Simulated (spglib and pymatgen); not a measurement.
TlCl3 structure problem

```yaml
crystal:
  lattice:
    - [3.32287, -5.75270, 0.00000]
    - [3.32287, 5.75270, 0.00000]
    - [-2.15378, 0.00000, 6.12620]
  atoms:
    - { symbol: Tl, position: [0.83355, 0.16645, 0.00000] }
    - { symbol: Tl, position: [0.16645, 0.83355, 0.00000] }
    - { symbol: Cl, position: [0.93062, 0.57836, 0.24210] }
    - { symbol: Cl, position: [0.06938, 0.42164, 0.75790] }
    - { symbol: Cl, position: [0.42164, 0.06938, 0.75790] }
    - { symbol: Cl, position: [0.57836, 0.93062, 0.24210] }
    - { symbol: Cl, position: [0.22482, 0.22482, 0.24461] }
    - { symbol: Cl, position: [0.77518, 0.77518, 0.75539] }
```

**Question.** Write the same structure as an XYZ file.

**Answer.** 
```xyz
8
Lattice="3.3229 -5.7527 0.0000 3.3229 5.7527 0.0000 -2.1538 0.0000 6.1262" Properties=species:S:1:pos:R:3 pbc="T T T"
Tl     3.3229    -3.8376     0.0000
Tl     3.3229     3.8376     0.0000
Cl     4.4927    -2.0264     1.4832
Cl    -0.0008     2.0264     4.6431
Cl    -0.0008    -2.0264     4.6431
Cl     4.4927     2.0264     1.4832
Cl     0.9673     0.0000     1.4985
Cl     3.5247     0.0000     4.6277
```

Structure: Materials Project mp-1206058, relaxed with DFT. (spglib and pymatgen; tolerance 0.01 Å.)
